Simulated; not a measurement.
Cell A: a slab of Ru (hcp, P6₃/mmc) cut along (0001), 4 atoms, hexagonal cell of 2.72 Å (6.4 Å²), symmetry P-3m1, 6.3 Å thick under 16 Å of vacuum, in-plane vectors held at the crystal's; planes from bottom to top: Ru × 4; all atoms within 0.5 Å of the crystal's sites, so no reconstruction; spin state with PBE: run without spin, k-point mesh 20×20×1.
```
CELL_PARAMETERS angstrom
      2.72180     0.00000     0.00000
      1.36090     2.35714     0.00000
      0.00000     0.00000    22.46615
ATOMIC_POSITIONS crystal
  Ru 0.66667 0.66667 0.35976
  Ru 0.00000 0.00000 0.45188
  Ru 0.66667 0.66667 0.54812
  Ru 0.00000 0.00000 0.64024
```

Cell B: a slab of Ru (hcp, P6₃/mmc) cut along (0001), 8 atoms, hexagonal cell of 2.72 Å (6.4 Å²), symmetry P-3m1, 14.9 Å thick under 16 Å of vacuum, in-plane vectors held at the crystal's; planes from bottom to top: Ru × 8; all atoms within 0.5 Å of the crystal's sites, so no reconstruction; spin state with PBE: run without spin, k-point mesh 20×20×1.
```yaml
crystal:
  lattice:
    - [2.72180, 0.00000, 0.00000]
    - [1.36090, 2.35714, 0.00000]
    - [0.00000, 0.00000, 31.08769]
  atoms:
    - { symbol: Ru, position: [0.66667, 0.66667, 0.26055] }
    - { symbol: Ru, position: [0.00000, 0.00000, 0.32694] }
    - { symbol: Ru, position: [0.66667, 0.66667, 0.39626] }
    - { symbol: Ru, position: [0.00000, 0.00000, 0.46551] }
    - { symbol: Ru, position: [0.66667, 0.66667, 0.53449] }
    - { symbol: Ru, position: [0.00000, 0.00000, 0.60374] }
    - { symbol: Ru, position: [0.66667, 0.66667, 0.67306] }
    - { symbol: Ru, position: [0.00000, 0.00000, 0.73945] }
```

Cell C: a slab of Ru (hcp, P6₃/mmc) cut along (0001), 12 atoms, hexagonal cell of 2.72 Å (6.4 Å²), symmetry P-3m1, 23.5 Å thick under 16 Å of vacuum, in-plane vectors held at the crystal's; planes from bottom to top: Ru × 12; all atoms within 0.5 Å of the crystal's sites, so no reconstruction; spin state with PBE: run without spin, k-point mesh 20×20×1.
```
CELL_PARAMETERS angstrom
      2.72180     0.00000     0.00000
      1.36090     2.35714     0.00000
      0.00000     0.00000    39.70923
ATOMIC_POSITIONS crystal
  Ru 0.66667 0.66667 0.20445
  Ru 0.00000 0.00000 0.25641
  Ru 0.66667 0.66667 0.31059
  Ru 0.00000 0.00000 0.36491
  Ru 0.66667 0.66667 0.41893
  Ru 0.00000 0.00000 0.47290
  Ru 0.66667 0.66667 0.52710
  Ru 0.00000 0.00000 0.58107
  Ru 0.66667 0.66667 0.63509
  Ru 0.00000 0.00000 0.68941
  Ru 0.66667 0.66667 0.74359
  Ru 0.00000 0.00000 0.79555
```

Computed with an electronic-structure code (plane waves, PAW), its PAW set soft_1, cutoff 500 eV. The structures are at rest with PBE, within the held lattices; other levels are single points on them. Neutral cells; Fermi-Dirac smearing of at most 0.10 eV in the solids, energies taken to zero width. The lattices are those relaxed with PBE, so at other levels the solids can be strained. No structure search was made; lower ones may exist. Values are for these cell sizes. Spin-orbit coupling is left out. A dispersion term ran beside these levels; it doesn't touch the electrons. Both spins, broadened by a Gaussian of 0.2 eV on the run's mesh.

Put the candidates in order of density of states at the Fermi level (states/eV per atom), lowest first, for r2SCAN.

C (0.93), B (0.99), A (1.2)

The program is a quantum-chemistry and plane-wave code.
